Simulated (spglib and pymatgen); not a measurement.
**Sr4Pt4PbO11 in P-1**

Space group P-1 (No. 2); a = 5.7650 Å, b = 10.1232 Å, c = 10.2209 Å, α = 89.55°, β = 89.83°, γ = 89.99°

```tsv
atom	site	symmetry	x	y	z
Sr	2i	1	0.2502	0.1244	0.9530
Sr	2i	1	0.2488	0.0339	0.6051
Sr	2i	1	0.2491	0.3844	0.5157
Sr	2i	1	0.7489	0.5329	0.1273
Pt	2i	1	0.2492	0.3712	0.1841
Pt	2i	1	0.7498	0.2030	0.1073
Pt	2i	1	0.7492	0.2929	0.3541
Pt	2i	1	0.2495	0.1231	0.2765
Pb	2i	1	0.2843	0.7447	0.2710
O	2i	1	0.3236	0.2526	0.7364
O	2i	1	0.2499	0.6321	0.4636
O	2i	1	0.0032	0.3323	0.0443
O	2i	1	0.0042	0.5677	0.6905
O	2i	1	0.7551	0.0555	0.6341
O	2i	1	0.9909	0.0611	0.1507
O	2i	1	0.4985	0.3333	0.0454
O	2i	1	0.0124	0.1713	0.4157
O	2i	1	0.4887	0.1691	0.4147
O	2i	1	0.5056	0.0620	0.1484
O	2i	1	0.5002	0.4307	0.3102
```

### Question
Generate every atomic position in the conventional cell.

### Answer
40 atoms, in fractional coordinates:

```tsv
atom	x	y	z
Sr	0.2502	0.1244	0.9530
Sr	0.7498	0.8756	0.0470
Sr	0.2488	0.0339	0.6051
Sr	0.7512	0.9661	0.3949
Sr	0.2491	0.3844	0.5157
Sr	0.7509	0.6156	0.4843
Sr	0.2511	0.4671	0.8727
Sr	0.7489	0.5329	0.1273
Pt	0.2492	0.3712	0.1841
Pt	0.7508	0.6288	0.8159
Pt	0.2502	0.7970	0.8927
Pt	0.7498	0.2030	0.1073
Pt	0.2508	0.7071	0.6459
Pt	0.7492	0.2929	0.3541
Pt	0.2495	0.1231	0.2765
Pt	0.7505	0.8769	0.7235
Pb	0.2843	0.7447	0.2710
Pb	0.7157	0.2553	0.7290
O	0.3236	0.2526	0.7364
O	0.6764	0.7474	0.2636
O	0.2500	0.6321	0.4636
O	0.7500	0.3679	0.5364
O	0.0032	0.3323	0.0443
O	0.9968	0.6677	0.9557
O	0.0042	0.5677	0.6905
O	0.9958	0.4323	0.3095
O	0.2449	0.9445	0.3659
O	0.7551	0.0555	0.6341
O	0.0091	0.9389	0.8493
O	0.9909	0.0611	0.1507
O	0.4985	0.3333	0.0454
O	0.5015	0.6667	0.9546
O	0.0124	0.1713	0.4157
O	0.9876	0.8287	0.5843
O	0.4887	0.1691	0.4147
O	0.5113	0.8309	0.5853
O	0.4944	0.9380	0.8516
O	0.5056	0.0620	0.1484
O	0.4998	0.5693	0.6898
O	0.5002	0.4307	0.3102
```

The structure is the DFT-relaxed one (GGA, GGA+U or r2SCAN) of Materials Project entry mp-556331. Worked out with spglib and pymatgen to 0.01 Å.
